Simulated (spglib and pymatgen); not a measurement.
## Zr5Sb3S: one structure

Space group P6₃/mcm (No. 193); a = b = 8.456 Å, c = 6.101 Å, α = β = 90.00°, γ = 120.00°

```csv
atom,site,symmetry,x,y,z
Zr,4d,3.2,0.3333,0.6667,0.0000
Zr,6g,m2m,0.2499,0.2499,0.2500
Sb,6g,m2m,0.6015,0.6015,0.2500
S,2b,-3.m,0.0000,0.0000,0.0000
```

Task: Which reflections appear in the electron diffraction pattern down [011]?

Result: one of each Friedel pair, out to 0.58 1/Å (kinematic intensities, thin crystal, no double diffraction; above 0.5 % of the strongest):

```csv
hkl,g (1/Å),d (Å),I (%)
2 -1 1,0.288,3.475,0.8
1 1 -1,0.288,3.475,0.8
3 -1 1,0.397,2.521,43
2 1 -1,0.397,2.521,43
1 -2 2,0.404,2.474,88
300,0.410,2.441,100
2 -2 2,0.427,2.344,5.1
0 2 -2,0.427,2.344,5.1
3 -2 2,0.488,2.050,1.4
1 2 -2,0.488,2.050,1.4
4 -1 1,0.519,1.927,13
3 1 -1,0.519,1.927,13
400,0.546,1.831,5.7
4 -2 2,0.576,1.738,24
2 2 -2,0.576,1.738,24
```

Structure: Materials Project mp-1189323, relaxed with DFT. (spglib and pymatgen; tolerance 0.01 Å.)
